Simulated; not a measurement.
# Quasi-harmonic thermodynamics of TaTe (hypothetical, Fm-3m), part 2 of 3

Aim: the lattice, expansion, heat capacity and bulk modulus of TaTe (hypothetical) as it warms. The crystal structure is hypothetical: it was made by swapping elements on a known structure type.

DFT PBE, scalar-relativistic, plane waves, PAW.

So far. Step 2 (A first coarse run): The start is under 140 GPa at this level and looks like a metal on this mesh.

**4. Relaxation**

Phonons are second derivatives about a minimum, so cell and atoms are relaxed first, inside the symmetry of the start.

File input.yaml:

```yaml
crystal:
  lattice:
    - [0.0, 2.8473717152, 2.8473717152]
    - [2.8473717152, 0.0, 2.8473717152]
    - [2.8473717152, 2.8473717152, 0.0]
  atoms:
    - { symbol: Ta, position: [0.0, 0.0, 0.0] }
    - { symbol: Te, position: [0.5, 0.5, 0.5] }
kpoints:
  mp_grid: { grid: [12, 12, 12] }
hamiltonian:
  xc: pbe
scf:
  occupations: { method: gaussian, width: 0.1 }
output:
  forces: true
  stress: true
  eigenvalues: true
  write_density: true
  write_potential: true
  elf: true
  volumetric_format: npy
relax:
  adjacent_minimum: "off"
  f_tol: 0.005
  max_steps: 80
  cell: { stress_tol: 0.05 }
```

On the command line:

```
dft run input.yaml --threads 4 --pin off --max-ram 8192MiB --backend cpu --events-out ev --progress --plain --runs-dir out
```

Numbers of over 12 decimals in the logs are rounded to 6 here.

The log of the run:

```text
[...]
Crystal: 2 atoms, lattice volume = 46.170 Å³
Basis set: ecut = 420 eV, 893 PW (Γ), exchange–correlation on 54×54×54 points (8 copies of the dense FFT grid, shifted against one another)
Bands: 19, of which v1, the nominal top of the filled ones, is band 15 counted from 1 (14 counted from 0)
Symmetry: 48 space group operations
[...]
k-points: 72 of 1728
[...]
SCF iter   1: F=—  HF=-16910.601307 eV  |F-HF|=—  |Δ(HF+E_count)|=         —  Δρ=2.02e-3  dr2=1.17e-3  ethr=1.77e-3  ⟨swp⟩=5.6  Hψ=6832  notcnv=0
[...]
SCF iter   6: F=-16910.601743 eV  HF=-16910.601743 eV  |F-HF|=3.23e-8  |Δ(HF+E_count)|=   3.98e-7  Δρ=1.21e-5  dr2=3.08e-8  ethr=3.45e-10  ⟨swp⟩=10.2  Hψ=9360  notcnv=0
SCF 1 converged in 6 iterations: F = -16910.601743 eV  dr2 = 3.08e-8
[...]
relax step   1: F+E_penalty+E_count = -16910.60174302 eV  Δ(F+E_penalty+E_count) = +0.000e0 eV  max|allowed force component| = 6.784e-29 eV/Å  Δτ_max = 0.0000 Å  P = +0.220 GPa  Ω = 46.170 Å³  (6 SCF iters, dr2 threshold 1.00e-7 eV, accepted)
Crystal: 2 atoms, lattice volume = 46.438 Å³
[...]
SCF iter   4: F=-16910.601541 eV  HF=-16910.601541 eV  |F-HF|=6.27e-9  |Δ(HF+E_count)|=   1.04e-7  Δρ=9.16e-6  dr2=3.47e-8  ethr=4.16e-10  ⟨swp⟩=11.1  Hψ=9714  notcnv=0
SCF 2 converged in 4 iterations: F = -16910.601541 eV  dr2 = 3.47e-8
relax step   2: F+E_penalty+E_count = -16910.60154115 eV  Δ(F+E_penalty+E_count) = +2.019e-4 eV  max|allowed force component| = 6.574e-30 eV/Å  Δτ_max = 0.0000 Å  P = -0.381 GPa  Ω = 46.438 Å³  energy of the carried Pulay correction = -6.435e-5 eV  (4 SCF iters, dr2 threshold 1.21e-7 eV, rejected (line search))
Crystal: 2 atoms, lattice volume = 46.268 Å³
[...]
SCF iter   7: F=-16910.601786 eV  HF=-16910.601786 eV  |F-HF|=3.64e-12  |Δ(HF+E_count)|=  7.28e-12  Δρ=6.69e-8  dr2=3.82e-12  ethr=1.00e-12  ⟨swp⟩=7.2  Hψ=6865  notcnv=0
SCF 3 converged in 7 iterations: F = -16910.601786 eV  dr2 = 3.82e-12
relax step   3: F+E_penalty+E_count = -16910.60178581 eV  Δ(F+E_penalty+E_count) = -4.279e-5 eV  max|allowed force component| = 8.184e-30 eV/Å  Δτ_max = 0.0000 Å  P = -0.002 GPa  Ω = 46.268 Å³  energy of the carried Pulay correction = -2.350e-5 eV  (7 SCF iters, accepted)
[...]
SCF iter   1: F=—  HF=-16910.601800 eV  |F-HF|=—  |Δ(HF+E_count)|=         —  Δρ=2.25e-6  dr2=3.59e-10  ethr=5.65e-8  ⟨swp⟩=3.2  Hψ=10406  notcnv=0
eigensolver tolerance schedule: the retry pair's looser diagonalisation over-reported the residual by 45704.64 of it (diagonalisation noise at 5.00 of the residual, at the tolerance the schedule requests for it); recorded, not acted on — ethr = c·dr2/N_el stays at c = 1.0e-1
[...]
SCF iter   2: F=—  HF=-16910.601802 eV  |F-HF|=—  |Δ(HF+E_count)|=   2.88e-6  Δρ=1.01e-6  dr2=1.13e-10  ethr=1.24e-12  ⟨swp⟩=3.8  Hψ=3671  notcnv=0
[...]
SCF iter   4: F=-16910.601802 eV  HF=-16910.601802 eV  |F-HF|=0.00e0  |Δ(HF+E_count)|=  2.55e-11  Δρ=2.23e-8  dr2=1.36e-13  ethr=1.00e-12  ⟨swp⟩=7.5  Hψ=6648  notcnv=0
SCF 4 converged in 4 iterations: F = -16910.601802 eV  dr2 = 1.36e-13
relax step   4: F+E_penalty+E_count = -16910.60180243 eV  Δ(F+E_penalty+E_count) = -1.662e-5 eV  max|allowed force component| = 4.865e-30 eV/Å  Δτ_max = 0.0000 Å  P = -0.001 GPa  Ω = 46.268 Å³  stress off target by 1.39e-3 GPa  SCF on the basis re-selected at this cell (its energy is not comparable with the rows above)  (4 SCF iters)
[...]
SCF converged after 4 iterations
Free energy (F): -16910.601802 eV
[...]
Internal energy: -16910.582603 eV  (E = F + TS)
E sigma→0 (E₀):  -16910.592203 eV
Entropy (-TS):   -0.019199 eV (-9.600 meV/atom)
Fermi energy:    15.486961 eV
[...]
--- Stress (GPa, compression-positive) ---
       -0.001390      -0.000000      -0.000000
       -0.000000      -0.001390      -0.000000
       -0.000000      -0.000000      -0.001390
  P = ⅓ Tr σ = -0.0014 GPa (-0.014 kbar)
--- Band table (eV; the first three rows and the last of 72) ---
  k-point 0: bands = [... 11 lower, 13.6921, 13.6921, 14.0391, 14.0391, 14.0391, 14.4984, 14.4984, 17.4540]
  k-point 1: bands = [... 11 lower, 13.0004, 13.0004, 14.1821, 14.1821, 14.4708, 15.2590, 15.2590, 18.0487]
  k-point 2: bands = [... 11 lower, 12.1960, 12.1960, 14.4310, 14.4310, 14.7020, 16.4314, 16.4314, 19.2773]
  k-point 71: bands = [... 11 lower, 10.0420, 10.0420, 15.2556, 15.4183, 15.4183, 16.5869, 17.0980, 21.6814]
--- Relaxed structure (3 steps of the walk, 2 accepted, 1 SCFs on fresh bases) ---
[...]
cell:  # Å, volume = 46.2679 Å³
    - [0, 2.849378, 2.849378]
    - [2.849378, 0, 2.849378]
    - [2.849378, 2.849378, 0]
  atoms:
    - { symbol: Ta, position: [0, 0, 0] }
    - { symbol: Te, position: [0.5, 0.5, 0.5] }
```

It took 3.4 s on 4 threads of Arm Neoverse V2, shared host; peak memory 0.4 GiB; 12 s of CPU time.

Little changed from the start: no atom moved by 0.005 Å and no cell edge by 0.1 %.

This step gave:

```yaml
pressure: -0.001390 GPa
volume_per_atom: 23.13 Å³
```

ELF in the ac plane of the cell as run, not the conventional one, at fractional y = 0.500, with atoms of Te within 0.2 Å of it. It is the smooth field of the valence electrons, not physical close to the nuclei.

Values, 14 rows by 14 columns, each cell a mean:
```
0.27 0.32 0.39 0.42 0.43 0.41 0.36 0.31 0.25 0.22 0.20 0.20 0.20 0.22
0.29 0.39 0.50 0.54 0.55 0.55 0.51 0.45 0.33 0.25 0.18 0.16 0.17 0.20
0.31 0.45 0.56 0.55 0.52 0.51 0.53 0.55 0.51 0.40 0.25 0.18 0.16 0.20
0.32 0.48 0.56 0.51 0.46 0.42 0.43 0.48 0.53 0.53 0.38 0.25 0.18 0.20
0.31 0.47 0.55 0.49 0.36 0.21 0.17 0.26 0.42 0.51 0.53 0.40 0.25 0.22
0.29 0.43 0.55 0.50 0.33 0.11 0.02 0.05 0.23 0.42 0.53 0.51 0.33 0.25
0.26 0.35 0.53 0.53 0.39 0.16 0.01 0.01 0.05 0.26 0.48 0.55 0.45 0.31
0.25 0.29 0.46 0.55 0.47 0.31 0.06 0.01 0.02 0.17 0.43 0.53 0.51 0.36
0.25 0.23 0.32 0.47 0.54 0.47 0.31 0.16 0.11 0.21 0.42 0.51 0.55 0.41
0.26 0.20 0.23 0.34 0.51 0.54 0.47 0.39 0.33 0.36 0.46 0.52 0.55 0.43
0.26 0.18 0.17 0.21 0.34 0.47 0.55 0.53 0.50 0.49 0.51 0.55 0.54 0.42
0.25 0.19 0.16 0.17 0.23 0.32 0.46 0.53 0.55 0.55 0.56 0.56 0.50 0.39
0.25 0.21 0.19 0.18 0.20 0.23 0.29 0.35 0.43 0.47 0.48 0.45 0.39 0.32
0.25 0.25 0.25 0.26 0.26 0.25 0.25 0.26 0.29 0.31 0.32 0.31 0.29 0.27
```
Columns run along a (4.0 Å), rows up along c (4.0 Å). Atoms in or near the plane, at fractional coordinates: Te at (0.50, 0.50).

Electrostatic potential energy in the ac plane of the cell as run, not the conventional one, at fractional y = 0.500, with atoms of Te within 0.2 Å of it. With pseudopotentials it is smooth inside the atoms' cores, unlike the true potential.

Ten even steps from '0' (-5 eV) to '9' (61 eV), each cell a mean:
```
33333333333333
33222223333333
33210012233333
32200000123333
33200342012333
33201698301233
33210599820233
33320189940123
33321015630023
33332100100023
33333221000123
33333332222223
33333333332333
33333333333333
```
Columns run along a (4.0 Å; values clipped at the 3rd and 97th percentile), rows up along c (4.0 Å). Atoms in or near the plane, at fractional coordinates: Te at (0.50, 0.50).

Valence density in the ac plane of the cell as run, not the conventional one, at fractional y = 0.500, with atoms of Te within 0.2 Å of it. It is the smooth field of the valence electrons, not physical close to the nuclei.

Ten steps, logarithmic in the rise over the least value, from '_' (0 e/Å³) to '@' (16 e/Å³), each cell a mean:
```
____________________________
____............____________
__....::::::::::..__________
__..::::--====--::..________
__..::--++####**==::..______
____::--++%%@@%%##==::..____
____..::++##@@@@%%**--::..__
____..::--**%%@@@@##==::..__
______..::--**##%%##==::..__
________..::--++++++--::..__
__________..::::----::::..__
____________....::::::....__
__________________......____
____________________________
```
Columns run along a (4.0 Å), rows up along c (4.0 Å). Atoms in or near the plane, at fractional coordinates: Te at (0.50, 0.50).

**5. Relaxing to small residual forces and stress**

The relaxation is repeated with tighter thresholds on force and stress, since phonons are sensitive to what is left; a change of mesh or smearing in the input moves the cell too.

File input.yaml:

```yaml
crystal:
  lattice:
    - [0.0, 2.8493776832, 2.8493776832]
    - [2.8493776832, 0.0, 2.8493776832]
    - [2.8493776832, 2.8493776832, 0.0]
  atoms:
    - { symbol: Ta, position: [0.0, 0.0, 0.0] }
    - { symbol: Te, position: [0.5, 0.5, 0.5] }
kpoints:
  mp_grid: { grid: [12, 12, 12] }
hamiltonian:
  xc: pbe
scf:
  occupations: { method: methfessel_paxton, width: 0.15 }
output:
  forces: true
  stress: true
  eigenvalues: true
relax:
  adjacent_minimum: "off"
  f_tol: 0.001
  max_steps: 60
  cell: { stress_tol: 0.01 }
```

The log of the run:

```text
[...]
Crystal: 2 atoms, lattice volume = 46.268 Å³
Basis set: ecut = 420 eV, 893 PW (Γ), exchange–correlation on 54×54×54 points (8 copies of the dense FFT grid, shifted against one another)
Bands: 19, of which v1, the nominal top of the filled ones, is band 15 counted from 1 (14 counted from 0)
Symmetry: 48 space group operations
[...]
k-points: 72 of 1728
[...]
k-point 71: bands = [... 11 lower, 10.0482, 10.0482, 15.2642, 15.4262, 15.4262, 16.5957, 17.1075, 21.6933]
--- Relaxed structure (3 steps of the walk, 2 accepted, 1 SCFs on fresh bases) ---
[...]
cell:  # Å, volume = 46.2475 Å³
    - [0, 2.848958, 2.848958]
    - [2.848958, 0, 2.848958]
    - [2.848958, 2.848958, 0]
  atoms:
    - { symbol: Ta, position: [0, 0, 0] }
    - { symbol: Te, position: [0.5, 0.5, 0.5] }
[key lines of the parts left out:]
SCF converged after 6 iterations
Free energy (F): -16910.593398 eV
Fermi energy:    15.496680 eV
P = ⅓ Tr σ = -0.0003 GPa (-0.003 kbar)
```

The job ended after 3.4 s (4 threads; peak memory 0.39 GiB).

Little changed from the start: no atom moved by 0.005 Å and no cell edge by 0.1 %.

Numbers from this step:

```
pressure        : -3.12e-4 GPa
volume per atom : 23.12 Å³
```

The residual pressure is -3.1e-4 GPa, small enough for phonons.

**6. The quasi-harmonic study, q-mesh 2×2×2**

Thermal expansion follows from how the free energy of the vibrations (and of the electrons in a metal) changes with strain, so the program makes strained cells, their phonons and a fit in one run.

input.yaml, the sections that differ from step 5:

```yaml
crystal:
  lattice:
    - [0.0, 2.8489580749, 2.8489580749]
    - [2.8489580749, 0.0, 2.8489580749]
    - [2.8489580749, 2.8489580749, 0.0]
  atoms:
    - { symbol: Ta, position: [0.0, 0.0, 0.0] }
    - { symbol: Te, position: [0.5, 0.5, 0.5] }
output:
  eigenvalues: true
phonons:
  method: dfpt
  qmesh: [2, 2, 2]
  temperatures: { t_max: 800.0, t_step: 50 }
  thermal_expansion: {}
# kpoints, hamiltonian, scf: as in step 5
# relax: removed
```

The log of the run:

```text
The last accepted step is kept in <dir> (removed where the run ends without a failure and the disk answers)
Engine: dft, aarch64-unknown-linux-gnu
Pseudopotentials: kind: paw
Pseudopotential: Ta, paw, valence charge 13, recommended cutoff 420 eV (normal), Ta.paw
Pseudopotential: Te, paw, valence charge 16, recommended cutoff 420 eV (normal), Te.paw
Functional definition: PBE
  parameter kappa = 0.804
  parameter beta = 0.066725
  exchange = pbe_x(kappa = kappa, mu = beta*pi^2/3)
  correlation = pbe_c(beta = beta)
Crystal: 2 atoms, lattice volume = 46.247 Å³
Basis set: ecut = 487.2 eV, 1139 PW (Γ), exchange–correlation on 60×60×60 points (8 copies of the dense FFT grid, shifted against one another)
Bands: 19, of which v1, the nominal top of the filled ones, is band 15 counted from 1 (14 counted from 0)
Symmetry: 48 space group operations
Space group: Fm-3m (ITA 225), of the structure as read, at distance tolerance 3.6e-5 Å
k-points: 72 of 1728
Non-local potential: Ta, projectors of the file, l = 0: 3, l = 1: 2, l = 2: 2, l = 3: 1
Non-local potential: Te, projectors of the file, l = 0: 2, l = 1: 2, l = 2: 2, l = 3: 2
PAW form: soft (Blöchl's): semilocal exchange-correlation on the pseudo side does not see the compensation charge
PAW one-centre angular grid: Ta, 590 points (default); XC on 64 Gauss nodes
PAW one-centre angular grid: Te, 590 points (default); XC on 64 Gauss nodes
Initial density: superposition of atomic densities (neutral atoms: chi_scale 0, normalization atom), corrected by the library's trained network
Initial wavefunctions: pseudopotential atomic-orbital guess
Functional: x = pbe(κ = 0.804, μ = 0.219515), c = pbe(β = 0.066725)
SCF iter   1: F=—  HF=-16910.594354 eV  |F-HF|=—  |Δ(HF+E_count)|=         —  Δρ=2.13e-3  dr2=1.24e-3  ethr=1.77e-3  ⟨swp⟩=5.2  Hψ=6788  notcnv=0
preconditioner: auto → Kerker (q_TF=auto, 2.524 Å⁻¹)  [metal: Δε(μ)=0.004 eV  Ē_g=7.266 eV  σ=0.150 eV  W_gap=0.02  n_scr=14 (ndim 8)  ℏωp=18.1 eV  f_vac=0.000  D(μ)=3.84/eV (n_scr^D=58)]
SCF iter   2: F=—  HF=-16910.594519 eV  |F-HF|=—  |Δ(HF+E_count)|=   1.66e-4  S|Δr|=    0.00e0  Δρ=1.34e-3  dr2=4.87e-4  ethr=4.27e-6  ⟨swp⟩=2.2  Hψ=2909  notcnv=0
SCF iter   3: F=—  HF=-16910.594840 eV  |F-HF|=—  |Δ(HF+E_count)|=   3.21e-4  S|Δr|=    0.00e0  Δρ=2.93e-4  dr2=3.24e-5  ethr=1.68e-6  ⟨swp⟩=2.0  Hψ=2361  notcnv=0
SCF iter   4: F=—  HF=-16910.594816 eV  |F-HF|=—  |Δ(HF+E_count)|=   2.45e-5  S|Δr|=    0.00e0  Δρ=1.47e-4  dr2=8.18e-6  ethr=1.12e-7  ⟨swp⟩=2.0  Hψ=2110  notcnv=0
SCF iter   5: F=—  HF=-16910.594812 eV  |F-HF|=—  |Δ(HF+E_count)|=   3.94e-6  S|Δr|=    0.00e0  Δρ=3.87e-5  dr2=5.94e-7  ethr=2.82e-8  ⟨swp⟩=2.0  Hψ=2318  notcnv=0
[...]
Free energy (F): -16910.594811 eV
Harris-Foulkes:  -16910.594811 eV  (|F-HF|=3.64e-12)
Internal energy: -16910.591262 eV  (E = F + TS)
E sigma→0 (E₀):  -16910.593924 eV
Entropy (-TS):   -0.003549 eV (-1.774 meV/atom)
Fermi energy:    15.496507 eV
--- Per-component energies (eV) ---
  E_band       = -340.909511
  E_kinetic    = 548.153570
  E_local      = -1661.085021  (includes V_loc(G=0)·N_el)
  E_nonlocal   = -294.831324
  E_hartree    = 934.673945
  E_xc         = -342.238549
  E_vxc        = -307.765771  (∫ρ·V_xc dr)
  E_paw        = -13060.256104  (= ΣΔE_a)
  E_vpaw       = -494.728932  (= ΣTr[D̂ρ^β])
  E_aug_tail   = 0.000049  (compensation charges beyond the density's cutoff)
  E_ewald      = -3035.007829
  E_smearing   = -0.003549  (= −TS)
  E_closure    = -0.000000  (closes the sum)
  Σ components = -16910.594811   (vs F -16910.594811, Δ=0.00e0)
--- Forces (eV/Å), atoms counted from 1 ---
  atom   1  Ta    -0.00000000     0.00000000     0.00000000
  atom   2  Te     0.00000000    -0.00000000     0.00000000
  max |Σ_I F_I| component: 3.05e-29 eV/Å
--- Stress (GPa, compression-positive) ---
       -0.003072      -0.000000       0.000000
       -0.000000      -0.003072       0.000000
        0.000000       0.000000      -0.003072
  P = ⅓ Tr σ = -0.0031 GPa (-0.031 kbar)
--- Band table (eV; the first three rows and the last of 72) ---
  k-point 0: bands = [... 11 lower, 13.7001, 13.7001, 14.0460, 14.0460, 14.0460, 14.5056, 14.5056, 17.4655]
  k-point 1: bands = [... 11 lower, 13.0077, 13.0077, 14.1891, 14.1891, 14.4783, 15.2670, 15.2670, 18.0602]
  k-point 2: bands = [... 11 lower, 12.2029, 12.2029, 14.4381, 14.4381, 14.7097, 16.4400, 16.4400, 19.2890]
  k-point 71: bands = [... 11 lower, 10.0481, 10.0481, 15.2639, 15.4261, 15.4261, 16.5956, 17.1073, 21.6931]
── thermal expansion: 3 new cells, 3 in all ──
thermal expansion: relaxation of cell 2
thermal expansion: relaxation of cell 3
── thermal expansion: 2 new cells, 5 in all ──
thermal expansion: relaxation of cell 4
thermal expansion: lower-state search of cell 4
thermal expansion: electrons of cell 4
thermal expansion: phonons of cell 4
WARN: thermal expansion: vibrations_at_or_below_zero in the phonons of 1 cell: 4
this run last wrote the structure of step 1 to <dir>
--- Relaxed structure (1 steps of the walk, 1 accepted, 0 SCFs on fresh bases) ---
  F+E_penalty+E_count = -16910.59481121 eV   max|allowed force component| = 1.946e-29 eV/Å
  atoms:
    - { symbol: Ta, position: [0.0, 0.0, 0.0] }
    - { symbol: Te, position: [0.5, 0.5, 0.5] }
--- Thermal expansion: 5 cells in 2 rounds, 0 GPa ---
  no lower state was reached at cell 4; its state was not examined: fill_not_monotonic
  not told: vibrations stand at or below zero in cell 4 (1.625 modes a cell, the lowest at -134.9 cm⁻¹): the crystal is at no minimum there, or its k-points are too few: type the crystal that it becomes, another pressure, or a denser kpoints.mp_grid, in a new run
  vibrations_at_or_below_zero in the phonons of 1 cell: 4
Error: vibrations stand at or below zero in cell 4 (1.625 modes a cell, the lowest at -134.9 cm⁻¹): the crystal is at no minimum there, or its k-points are too few: type the crystal that it becomes, another pressure, or a denser kpoints.mp_grid, in a new run
[key lines of the parts left out:]
SCF converged after 9 iterations
```

Run time: 90 s. Hardware: 4 threads; peak memory 1.5 GiB.

The run ended with an error.

The program's message: “vibrations stand at or below zero in cell 4 (1.625 modes a cell, the lowest at -134.9 cm⁻¹): the crystal is at no minimum there, or its k-points are too few: type the crystal that it becomes, another …”

(Part 2 of 3 ends here.)

[Logs are printed without paths, hosts, clocks, repeated set-up lines and the standing remarks that a program may print on its own settings, such as how far it seeks lower states.]

[Hosts, paths, dates, database ids (printed as entryN), source tags and the programs' standing remarks are cut or masked in the printed files.]

[A step with changed settings may run another functional than the one named; its input shows which.]

[Pressures of single members of a volume series are the stress at the run's cutoff; with an incomplete basis they can lie off −dE/dV of the same runs, and they are not shown converged.]
